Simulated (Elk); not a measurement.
Elk run on YbAl3 (Pm-3m, 4 atoms in the cell): self-consistent single point.

Method of the run: LDA (PW92), all-electron FP-LAPW, Elk's shipped species files, APW+lo basis with extra local orbitals in Elk.

```xyz
4
Lattice="4.2921 0.0000 0.0000 0.0000 4.2921 0.0000 0.0000 0.0000 4.2921" Properties=species:S:1:pos:R:3 pbc="T T T"
Yb     0.0000     0.0000     0.0000
Al     0.0000     2.1460     2.1460
Al     2.1460     0.0000     2.1460
Al     2.1460     2.1460     0.0000
```

Reference input (self-consistent single point, DFT, LDA (PW92), all-electron FP-LAPW, Elk's shipped species files, APW+lo basis with extra local orbitals): xctype = 3; rgkmax = 7.5; stype = 0; swidth = 0.00499791 Ha; ngridk = 6 6 6; gmaxvr = 14 1/bohr; nxlo = 2; lorbcnd = true; lmaxi = 2. This run's input differs from it in these lines:

```diff
@@ -11,5 +11,2 @@
   14.0
-
-nxlo
-  2
```

Log, with long lists cut:

```
│ Self-consistent loop started │
│ Loop number : 1 │
 total energy                :     -14396.5225631
│ Loop number : 2 │
 total energy                :     -14564.1717947
RMS change in Kohn-Sham potential (target) :    1.668759310     (  0.1000000000E-05)
Absolute change in total energy (target)   :    167.6492316     (  0.1000000000E-03)
│ Loop number : 3 │
 total energy                :     -14742.3493298
RMS change in Kohn-Sham potential (target) :   0.3680158812     (  0.1000000000E-05)
Absolute change in total energy (target)   :    220.0898430     (  0.1000000000E-03)
│ Loop number : 4 │
   [... lines left out ...]
Absolute change in total energy (target)   :   0.1917525902E-02 (  0.1000000000E-03)
│ Loop number : 17 │
 total energy                :     -14793.1070109
RMS change in Kohn-Sham potential (target) :   0.1859990440E-05 (  0.1000000000E-05)
Absolute change in total energy (target)   :   0.1058718062E-02 (  0.1000000000E-03)
│ Loop number : 18 │
 total energy                :     -14793.1072634
RMS change in Kohn-Sham potential (target) :   0.8268121741E-07 (  0.1000000000E-05)
Absolute change in total energy (target)   :   0.1220195554E-04 (  0.1000000000E-03)
Convergence targets achieved

│ Loop number : 19 │

Energies :
 Fermi                       :     0.230860553906
 total energy                :     -14793.1072356

Density of states at Fermi energy :    53.73277858
 (states/Hartree/unit cell)

Estimated indirect band gap :   0.5949982439E-02
 from k-point      2 to k-point     10
Estimated direct band gap   :   0.1888487545E-01
 at k-point     10

Charges :
 core                        :    58.00000000
 valence                     :    51.00000000
 interstitial                :    6.885169977
 muffin-tins (core leakage)
  species :    1 (Yb)
   atom    1                 :    68.59559148     (  0.1102547863E-05)
  species :    2 (Al)
   atom    1                 :    11.17307951     (  0.4935832241E-03)
   atom    2                 :    11.17307951     (  0.4935832241E-03)
   atom    3                 :    11.17307951     (  0.4935832241E-03)
 total in muffin-tins        :    102.1148300
 total calculated charge     :    108.9681709
 total charge                :    109.0000000
 error                       :   0.3182913183E-01

│ Self-consistent loop stopped │
```

The run converged in 19 iterations. The count includes the last loop, which Elk runs after its targets are met. Against the reference run the total energy rises by 1.8 meV/atom.

The starting cell comes from a database of computed structures (which also holds hypothetical and non-ambient phases and stackings), without a prior relaxation at this level. Spin-orbit coupling is off. Spin polarisation is off. Values depend on the basis (sphere radii, cutoffs, local orbitals), which need not be converged. The log's line on a gap gives a spacing of levels on this mesh, which the program prints for metals too.

Cost on one core of a shared machine: roughly 30 s.
